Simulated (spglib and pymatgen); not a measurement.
Ga3Pt2 structure problem

A powder of Ga$_{3}$Pt$_{2}$ is trigonal.

Simulated powder pattern, Cu Kα, λ = 1.54184 Å (kinematic, ideal powder, no thermal factors, no anomalous dispersion; the 18 strongest lines at most, above 1 %, up to 2θ = 90°):

| 2θ (°) | I/Imax (%) |
|---|---|
| 16.90 | 25 |
| 24.22 | 39 |
| 29.68 | 46 |
| 42.33 | 100 |
| 42.61 | 87 |
| 46.14 | 12 |
| 49.61 | 5.8 |
| 52.78 | 9.8 |
| 55.71 | 5.3 |
| 58.44 | 8.1 |
| 61.62 | 33 |
| 67.42 | 4.7 |
| 69.67 | 4.3 |
| 70.07 | 8.8 |
| 77.22 | 15 |
| 77.80 | 34 |
| 77.99 | 15 |
| 87.41 | 4.1 |

Question: Assign Miller indices and find the cell.

Answer: Centring P, a = b = 4.2439 Å, c = 5.2472 Å, α = β = 90.00°, γ = 120.00°. Lines: 16.90° (0001), 24.22° (1 0 -1 0), 29.68° (0 1 -1 1)+(1 0 -1 1), 42.33° (0 1 -1 2)+(1 0 -1 2), 42.61° (1 1 -2 0), 46.14° (1 1 -2 1), 49.61° (2 0 -2 0), 52.78° (2 0 -2 1)+(0 2 -2 1), 55.71° (1 1 -2 2), 58.44° (1 0 -1 3)+(0 1 -1 3), 61.62° (2 0 -2 2)+(0 2 -2 2), 67.42° (2 1 -3 0), 69.67° (1 1 -2 3), 70.07° (1 2 -3 1)+(2 1 -3 1), 77.22° (1 0 -1 4)+(0 1 -1 4), 77.80° (1 2 -3 2)+(2 1 -3 2), 77.99° (3 0 -3 0), 87.41° (1 1 -2 4). The structure behind the pattern has space group P-3m1 (No. 164); the lines alone need not fix it.

Structure: Materials Project mp-21400, relaxed with DFT. By spglib and pymatgen, symprec 0.01 Å.
